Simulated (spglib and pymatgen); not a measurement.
Space group P6/mmm (No. 191); a = 5.715 Å, b = 5.715 Å, c = 4.465 Å, α = 90.00°, β = 90.00°, γ = 120.00°

```
atom  site  symmetry       x       y       z
----  ----  --------  ------  ------  ------
Rh      3f       mmm  0.0000  0.5000  0.0000
Pb      2d      -6m2  0.3333  0.6667  0.5000
Pb      1a     6/mmm  0.0000  0.0000  0.0000
```

### Question
List all atoms of the conventional cell.

### Answer
6 atoms, in fractional coordinates:

| atom | x | y | z |
|---|---|---|---|
| Rh | 0.0000 | 0.5000 | 0.0000 |
| Rh | 0.5000 | 0.0000 | 0.0000 |
| Rh | 0.5000 | 0.5000 | 0.0000 |
| Pb | 0.3333 | 0.6667 | 0.5000 |
| Pb | 0.6667 | 0.3333 | 0.5000 |
| Pb | 0.0000 | 0.0000 | 0.0000 |

Structure: Materials Project mp-442, relaxed with DFT. (spglib and pymatgen; tolerance 0.01 Å.)
